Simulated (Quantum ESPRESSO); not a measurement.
A self-consistent single point of LuIn₃ (Pm-3m, 4 atoms in the cell) with Quantum ESPRESSO.

Method of the run: PBEsol, PSlibrary ultrasoft (PBE) pseudopotentials (plane waves; Quantum ESPRESSO 7.5).

```
LuIn3
1.0
    4.57392     0.00000     0.00000
    0.00000     4.57392     0.00000
    0.00000     0.00000     4.57392
Lu In
1 3
Direct
  0.00000   0.00000   0.00000
  0.50000   0.00000   0.50000
  0.00000   0.50000   0.50000
  0.50000   0.50000   0.00000
```

Reference input (self-consistent single point, DFT, PBEsol, plane waves, PSlibrary ultrasoft (PBE) pseudopotentials): ecutwfc = 50 Ry; ecutrho = 400 Ry; occupations = smearing; smearing = fd; degauss = 0.0036749 Ry; input_dft = pbesol; potentials = {Lu: Lu.pbe-spdn-rrkjus_psl.1.0.0.UPF, In: In.pbe-dn-rrkjus_psl.1.0.0.UPF}; K_POINTS = automatic 6 6 6 0 0 0; conv_thr = 1e-10 Ry; mixing_beta = 0.5. This run's input differs from it in these lines:

```diff
@@ -33,3 +33,3 @@
 K_POINTS {automatic}
-6 6 6  0 0 0
+7 7 7  0 0 0
```

Output (repeated stretches shortened):

```
     Self-consistent Calculation

     iteration #  1     ecut=    50.00 Ry     beta= 0.50

     Threshold (ethr) on eigenvalues was too large:
     Diagonalizing with lowered threshold

     total energy              =    -544.21618302 Ry
     estimated scf accuracy    <       0.09399978 Ry

     iteration #  2     ecut=    50.00 Ry     beta= 0.50

     total energy              =    -544.23580455 Ry
     estimated scf accuracy    <       0.01054719 Ry

     iteration #  3     ecut=    50.00 Ry     beta= 0.50

     total energy              =    -544.23702232 Ry
     estimated scf accuracy    <       0.00124475 Ry

   [... 6 blocks of this kind left out ...]

     iteration # 10     ecut=    50.00 Ry     beta= 0.50

     total energy              =    -544.23714317 Ry
     estimated scf accuracy    <          1.0E-10 Ry

     iteration # 11     ecut=    50.00 Ry     beta= 0.50
     End of self-consistent calculation

     the Fermi energy is    11.8271 ev

!    total energy              =    -544.23714317 Ry
     estimated scf accuracy    <          4.3E-12 Ry
     smearing contrib. (-TS)   =      -0.00103157 Ry
     internal energy E=F+TS    =    -544.23611160 Ry

     convergence has been achieved in  11 iterations

     Forces acting on atoms (cartesian axes, Ry/au):

     atom    1 type  1   force =     0.00000000    0.00000000    0.00000000
   [... zero for the other atoms too ...]

     Total force =     0.000000     Total SCF correction =     0.000000

          total   stress  (Ry/bohr**3)                   (kbar)     P=      -32.01
  -0.00021759   0.00000000   0.00000000          -32.01        0.00        0.00
   0.00000000  -0.00021759   0.00000000            0.00      -32.01        0.00
   0.00000000   0.00000000  -0.00021759            0.00        0.00      -32.01

   JOB DONE.
```

The run converged in 11 iterations. Against the reference run the free energy rises by 7.5 meV/atom and the pressure goes from -3.44 to -3.20 GPa.

The starting cell comes from a database of computed structures (which also holds hypothetical and non-ambient phases and stackings), without a prior relaxation at this level. With a pressure of about -3 GPa the cell is away from its equilibrium volume at this level.

Cost on one core of a shared machine: roughly 80 s.
